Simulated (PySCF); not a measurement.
Gas-phase reaction: 2 BH₂ + CH₃C(CH₃)₂CH₃ + CH₂ → 2 B(CH₃)₃

Energies from PySCF, thermal terms from the rigid-rotor harmonic-oscillator model, ideal gas at 1 bar. S°(298 K) at PBE0/def2-TZVP differs from the NASA 1993 table for BH₂ (+14 J/mol/K); whether the harmonic model or the table's entry is off was not settled. † marks an energy on the PBE0/def2-TZVP geometry and frequencies; other levels use their own. 6-31G* has spherical d functions here. Open shells (unrestricted): BH₂ (multiplicity 2), CH₂ (multiplicity 3); the rest are closed-shell singlets. B3LYP is the form with VWN-RPA correlation. Methyl groups turn as free rotors in B(CH₃)₃. The harmonic model lacks anharmonicity and excited electronic states, which grow with temperature; levels with a mode under 35 cm⁻¹ are left out. Internal rotation in CH₃C(CH₃)₂CH₃ is treated as a harmonic vibration of one conformer, which makes the entropy rough.

ΔH° and ΔS° at 298 K: B3LYP/6-31G* -1082 kJ, -254 J/K; B3LYP/def2-TZVP† -1092 kJ, -254 J/K; HF/6-31G* -827 kJ, -253 J/K; HF/def2-TZVP† -830 kJ, -254 J/K; PBE/def2-TZVP† -1124 kJ, -254 J/K.

Problem. With the heat capacities included, give log10 K (1 bar) at 500, 600, 800, 1000, 1600 K from B3LYP/6-31G*, B3LYP/def2-TZVP†, HF/6-31G*, HF/def2-TZVP†, PBE/def2-TZVP†.

Solution. 
```
T (K)  B3LYP/6-31G*  B3LYP/def2-TZVP†  HF/6-31G*  HF/def2-TZVP†  PBE/def2-TZVP†
-----  ------------  ----------------  ---------  -------------  --------------
500            99.6             100.6       73.0           73.3           104.0
600            80.6              81.5       58.5           58.7            84.3
800            56.9              57.5       40.3           40.5            59.7
1000           42.6              43.1       29.3           29.5            44.9
1600           21.1              21.5       12.8           13.0            22.6
```
